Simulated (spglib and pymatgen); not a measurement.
Space group I4/m (No. 87); a = 8.9407 Å, b = 8.9407 Å, c = 3.1697 Å, α = 90.00°, β = 90.00°, γ = 90.00°

```json
[
 {"atom": "V", "site": "8h", "symmetry": "m..", "x": "0.3796", "y": "0.3006", "z": "0.0000"},
 {"atom": "V", "site": "2a", "symmetry": "4/m..", "x": "0.0000", "y": "0.0000", "z": "0.0000"},
 {"atom": "S", "site": "8h", "symmetry": "m..", "x": "0.2714", "y": "0.0644", "z": "0.0000"}
]
```

Problem. Which reflections appear in the electron diffraction pattern down [110]?

Solution. one of each Friedel pair, out to 0.95 1/Å (kinematic intensities, thin crystal, no double diffraction; above 0.5 % of the strongest):

```tsv
hkl	g (1/Å)	d (Å)	I (%)
1 -1 0	0.158	6.322	34
2 -2 0	0.316	3.161	10
3 -3 0	0.475	2.107	35
002	0.631	1.585	100
1 -1 2	0.650	1.537	3.4
1 -1 -2	0.650	1.537	3.4
2 -2 2	0.706	1.417	1.6
2 -2 -2	0.706	1.417	1.6
3 -3 2	0.789	1.267	11
3 -3 -2	0.789	1.267	11
5 -5 0	0.791	1.264	1.9
6 -6 0	0.949	1.054	2.7
```

Coordinates from mp-1133 of the Materials Project (computed, not measured). Worked out with spglib and pymatgen to 0.01 Å.
